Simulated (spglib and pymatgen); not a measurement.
# Li3SbS4: a form to analyse

A powder of Li$_{3}$SbS$_{4}$ is tetragonal.

Simulated powder pattern, Cu Kα, λ = 1.54184 Å (kinematic, ideal powder, no thermal factors, no anomalous dispersion; the 18 strongest lines at most, above 1 %, up to 2θ = 90°):

```json
[
 {"2θ (°)": "16.20", "I/Imax (%)": "27"},
 {"2θ (°)": "17.72", "I/Imax (%)": "100"},
 {"2θ (°)": "22.34", "I/Imax (%)": "26"},
 {"2θ (°)": "27.72", "I/Imax (%)": "85"},
 {"2θ (°)": "29.17", "I/Imax (%)": "24"},
 {"2θ (°)": "35.89", "I/Imax (%)": "15"},
 {"2θ (°)": "36.64", "I/Imax (%)": "26"},
 {"2θ (°)": "39.99", "I/Imax (%)": "11"},
 {"2θ (°)": "43.70", "I/Imax (%)": "19"},
 {"2θ (°)": "44.41", "I/Imax (%)": "7.6"},
 {"2θ (°)": "45.59", "I/Imax (%)": "20"},
 {"2θ (°)": "46.29", "I/Imax (%)": "38"},
 {"2θ (°)": "54.20", "I/Imax (%)": "23"},
 {"2θ (°)": "55.42", "I/Imax (%)": "11"},
 {"2θ (°)": "55.65", "I/Imax (%)": "9.4"},
 {"2θ (°)": "59.86", "I/Imax (%)": "8.9"},
 {"2θ (°)": "74.49", "I/Imax (%)": "8.7"},
 {"2θ (°)": "84.80", "I/Imax (%)": "12"}
]
```

Problem. Assign Miller indices and find the cell.

Solution. Centring I, a = b = 5.6278 Å, c = 10.9431 Å, α = β = γ = 90.00°. Lines: 16.20° (002), 17.72° (101), 22.34° (110), 27.72° (112), 29.17° (103), 35.89° (202), 36.64° (211), 39.99° (114), 43.70° (213), 44.41° (105), 45.59° (220), 46.29° (204), 54.20° (312), 55.42° (116), 55.65° (215), 59.86° (321), 74.49° (316), 84.80° (424). The structure behind the pattern has space group I-42m (No. 121); the lines alone need not fix it.

Structure: Materials Project mp-760415, relaxed with DFT. (spglib and pymatgen; tolerance 0.01 Å.)
